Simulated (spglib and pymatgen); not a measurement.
Simulated powder pattern, Fe Kα, λ = 1.93735 Å (kinematic, ideal powder, no thermal factors, no anomalous dispersion; the 14 strongest lines at most, above 1 %, up to 2θ = 90°):

| 2θ (°) | I/Imax (%) |
|---|---|
| 19.60 | 98 |
| 33.78 | 100 |
| 38.03 | 59 |
| 44.33 | 48 |
| 50.70 | 32 |
| 61.09 | 19 |
| 62.64 | 59 |
| 67.50 | 24 |
| 71.05 | 13 |
| 77.65 | 20 |
| 80.18 | 12 |
| 80.23 | 10 |
| 82.20 | 8.6 |
| 84.37 | 16 |

**Question.** To which candidate does the pattern belong?
A) GeS2, P4₂/nmc, origin choice 1 (No. 137), a = b = 3.4874 Å, c = 11.3804 Å, α = β = γ = 90.00°
B) ZnS, P3m1 (No. 156), a = b = 3.8085 Å, c = 31.1364 Å, α = β = 90.00°, γ = 120.00°
C) Ge3N4, P31c (No. 159), a = b = 8.2234 Å, c = 5.9460 Å, α = β = 90.00°, γ = 120.00°
D) Ge3Pt2, Pnma (No. 62), a = 16.3836 Å, b = 3.4687 Å, c = 6.2048 Å, α = β = γ = 90.00°

**Answer.** A, GeS2, P4₂/nmc, origin choice 1 (No. 137), a = b = 3.4874 Å, c = 11.3804 Å, α = β = γ = 90.00°

Other candidates: Ge3N4, DFT-relaxed, Materials Project mp-672289; Ge3Pt2, DFT-relaxed, Materials Project mp-542587; ZnS, DFT-relaxed, Materials Project mp-557308.

Structure: Materials Project mp-1071032, relaxed with DFT. Analysis: spglib and pymatgen, 0.01 Å.
